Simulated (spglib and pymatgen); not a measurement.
Space group P2₁2₁2₁ (No. 19); a = 4.4748 Å, b = 5.1943 Å, c = 12.6342 Å, α = β = γ = 90.00°

```
atom  site  symmetry       x       y       z
----  ----  --------  ------  ------  ------
Sr      4a         1  0.2866  0.1458  0.6580
Al      4a         1  0.8212  0.3674  0.0845
H       4a         1  0.0266  0.1055  0.4877
H       4a         1  0.3287  0.0886  0.3299
H       4a         1  0.6931  0.1146  0.1577
H       4a         1  0.1242  0.3637  0.1699
H       4a         1  0.0168  0.1353  0.0039
```

Primitive lattice vectors (Å):
```
 4.4748   0.0000   0.0000
 0.0000   5.1943   0.0000
 0.0000   0.0000  12.6342
```

Problem. Compute the reciprocal basis b1, b2, b3 (a_i·b_j = 2π δ_ij).

Solution. rows in 1/Å:
```
1.4041  0.0000  0.0000
0.0000  1.2096  0.0000
0.0000  0.0000  0.4973
```

Zone volume 0.8447 Å⁻³.

Problem. Reduce the Γ-centred 8×8×4 Monkhorst–Pack mesh by symmetry and time reversal: how many points are left?

Solution. 75 of 256.

The structure is the DFT-relaxed one (GGA, GGA+U or r2SCAN) of Materials Project entry mp-568450. Worked out with spglib and pymatgen to 0.01 Å.
